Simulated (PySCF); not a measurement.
Gas-phase reaction: 2 GeCl₂ + 4 F = GeF₄ + GeCl₄

Method: PySCF energies plus ideal-gas RRHO corrections (1 bar). † marks an energy on the PBE0/def2-TZVP geometry and frequencies; other levels use their own. MP2 freezes the core. Open shells (unrestricted): F (multiplicity 2); the rest are closed-shell singlets. Spin-orbit splitting is ignored; it lowers the true energy and changes the entropy of F. Ge: all electrons, no relativistic terms. MP2 isn't extrapolated to the basis-set limit.

```json
[
 {"level": "BLYP/def2-TZVP†", "ΔH°(298 K), kJ": "-1586"},
 {"level": "HF/def2-TZVP†", "ΔH°(298 K), kJ": "(withheld)"},
 {"level": "MP2/def2-SVP†", "ΔH°(298 K), kJ": "-1744"},
 {"level": "MP2/def2-TZVPP†", "ΔH°(298 K), kJ": "-1825"},
 {"level": "PBE/def2-SVP", "ΔH°(298 K), kJ": "(withheld)"},
 {"level": "PBE0/def2-TZVP", "ΔH°(298 K), kJ": "(withheld)"},
 {"level": "ωB97X-V/def2-TZVP†", "ΔH°(298 K), kJ": "-1702"}
]
```

Question: Complete the blanks.

Answer: 
- HF/def2-TZVP†, ΔH°(298 K), kJ: -1195
- PBE/def2-SVP, ΔH°(298 K), kJ: -1701
- PBE0/def2-TZVP, ΔH°(298 K), kJ: -1635
